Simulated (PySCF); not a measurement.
Gas-phase reaction: 2 GeHCl + 2 N + 2 Cl2 → 2 GeCl3 + N2H2

Method: PySCF energies (xtb for GFN2) plus ideal-gas RRHO corrections (1 bar). † marks an energy on the PBE0/def2-TZVP geometry and frequencies; other levels use their own. 6-31G* has spherical d functions here. Open shells (unrestricted): N (multiplicity 4), GeCl3 (multiplicity 2); the rest are closed-shell singlets. GFN2 has no spin-polarisation term. B3LYP is the form with VWN-RPA correlation. Ge: all electrons, no relativistic terms. GeHCl, GeCl3: computed as isolated molecules; such fragments, hydroxides, amides, oligomers or adducts are transient or little studied in the gas. The harmonic model lacks anharmonicity and excited electronic states, which grow with temperature; levels with a mode under 35 cm⁻¹ are left out.

ΔH° and ΔS° at 298 K: B3LYP/def2-TZVP† -1313 kJ, -391 J/K; GFN2-xTB -1867 kJ, -371 J/K; HF/6-31G* -859 kJ, -398 J/K; HF/def2-TZVP† -888 kJ, -391 J/K; ωB97X-V/def2-TZVP† -1366 kJ, -391 J/K.

With the heat capacities included, give log10 K (1 bar) at 800, 1200, 1400, 2000, 2500 K from B3LYP/def2-TZVP†, GFN2-xTB, HF/6-31G*, HF/def2-TZVP†, ωB97X-V/def2-TZVP†.


```json
[
 {"T (K)": "800", "B3LYP/def2-TZVP†": "65.2", "GFN2-xTB": "102.4", "HF/6-31G*": "35.2", "HF/def2-TZVP†": "37.5", "ωB97X-V/def2-TZVP†": "68.6"},
 {"T (K)": "1200", "B3LYP/def2-TZVP†": "36.5", "GFN2-xTB": "61.7", "HF/6-31G*": "16.4", "HF/def2-TZVP†": "18.1", "ωB97X-V/def2-TZVP†": "38.8"},
 {"T (K)": "1400", "B3LYP/def2-TZVP†": "28.4", "GFN2-xTB": "50.1", "HF/6-31G*": "11.0", "HF/def2-TZVP†": "12.5", "ωB97X-V/def2-TZVP†": "30.3"},
 {"T (K)": "2000", "B3LYP/def2-TZVP†": "13.7", "GFN2-xTB": "29.2", "HF/6-31G*": "1.4", "HF/def2-TZVP†": "2.6", "ωB97X-V/def2-TZVP†": "15.1"},
 {"T (K)": "2500", "B3LYP/def2-TZVP†": "6.9", "GFN2-xTB": "19.5", "HF/6-31G*": "-3.1", "HF/def2-TZVP†": "-2.0", "ωB97X-V/def2-TZVP†": "8.0"}
]
```
